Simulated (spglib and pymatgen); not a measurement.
K2SnH6O6: one structure

```
CELL_PARAMETERS angstrom
      3.34011     1.92841     4.23119
     -3.34011     1.92841     4.23119
      0.00000    -3.85682     4.23119
ATOMIC_POSITIONS crystal
  K  0.29076 0.29076 0.29076
  K  0.70924 0.70924 0.70924
  Sn 0.00000 0.00000 0.00000
  H  0.81091 0.36061 0.24146
  H  0.18909 0.63939 0.75854
  H  0.24146 0.81091 0.36061
  H  0.75854 0.18909 0.63939
  H  0.36061 0.24146 0.81091
  H  0.63939 0.75854 0.18909
  O  0.80148 0.18062 0.29939
  O  0.19852 0.81938 0.70061
  O  0.29939 0.80148 0.18062
  O  0.70061 0.19852 0.81938
  O  0.18062 0.29939 0.80148
  O  0.81938 0.70061 0.19852
```

Compute the reciprocal basis b1, b2, b3 (a_i·b_j = 2π δ_ij).

rows in 1/Å:
```
 0.9406   0.5430   0.4950
-0.9406   0.5430   0.4950
 0.0000  -1.0861   0.4950
```

Zone volume 1.517 Å⁻³.

How many irreducible k-points remain of a Γ-centred 8×8×8 mesh, with time reversal?

90 of 512.

Coordinates from mp-510002 of the Materials Project (computed, not measured). Worked out with spglib and pymatgen to 0.01 Å.
